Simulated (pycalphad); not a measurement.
# Effect of Ta content in Ti-Ta

All values are pycalphad results on the COST 507 light-alloy database (1999) (1 atm), not direct measurements. The database dates from 1999; later assessments differ in places, in temperatures and in the compounds included. Phase fractions are per mole of atoms. Diffusion is slow at the low end, where real alloys seldom reach equilibrium.

Question: One of these alloys has its liquidus at 2357 K, its solidus at 2214 K, and holds bcc 0.71, hcp 0.29 at 875 K. Which?
A) Ti-72.8Ta (at.%)
B) Ti-36.4Ta (at.%)
C) Ti-18.2Ta (at.%)
D) Ti-54.6Ta (at.%)
E) Ti-27.3Ta (at.%)

Answer: B, Ti-36.4Ta (at.%). The others: Ti-18.2Ta (at.%), liquidus 2154, solidus 2078; Ti-27.3Ta (at.%), liquidus 2254, solidus 2144; Ti-54.6Ta (at.%), liquidus 2588, solidus 2381; Ti-72.8Ta (at.%), liquidus 2857, solidus 2619
